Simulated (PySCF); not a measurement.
C3H7BO2, SMILES O1CCB1OC.

Geometry: B3LYP-D3(BJ)/def2-SVP. This is a generated structure with no PubChem entry under its InChIKey; it may be hypothetical. The values are those of a single conformer.

Two levels are set side by side: TDA-PBE/def2-SVPD (PySCF) and TDA-CAM-B3LYP/def2-SVPD (PySCF). Vertical, same geometry. The lowest singlet is HOMO→LUMO 100 % with PBE and HOMO→LUMO 88 % with the other functional; states are paired by order. Differences are taken from unrounded values.

| quantity | TDA-PBE |
|---|---|
| lowest singlet excitation (eV) | 6.51 |
| lowest triplet excitation (TDA) (eV) | 6.46 |
| first bright state (f over 0.05) (eV) | 7.69 |
| its oscillator strength | 0.06 |

Q: These are the TDA-PBE values. What does TDA-CAM-B3LYP give? (An estimate is asked for; the answer gives what the named calculation found.)

A: 
| quantity | TDA-CAM-B3LYP | TDA-PBE minus TDA-CAM-B3LYP |
|---|---|---|
| lowest singlet excitation (eV) | 7.72 | -1.21 |
| lowest triplet excitation (TDA) (eV) | 7.30 | -0.84 |
| first bright state (f over 0.05) (eV) | 8.67 | -0.98 |
| its oscillator strength | 0.09 | -0.03 |

Functionals without exact exchange tend to place singlet excitations lower, as here. Differences between two approximate levels are no errors against the true value.

Rough cost on one machine, each run with all the roots and properties that it gave: TDA-CAM-B3LYP against TDA-PBE about 4 times.
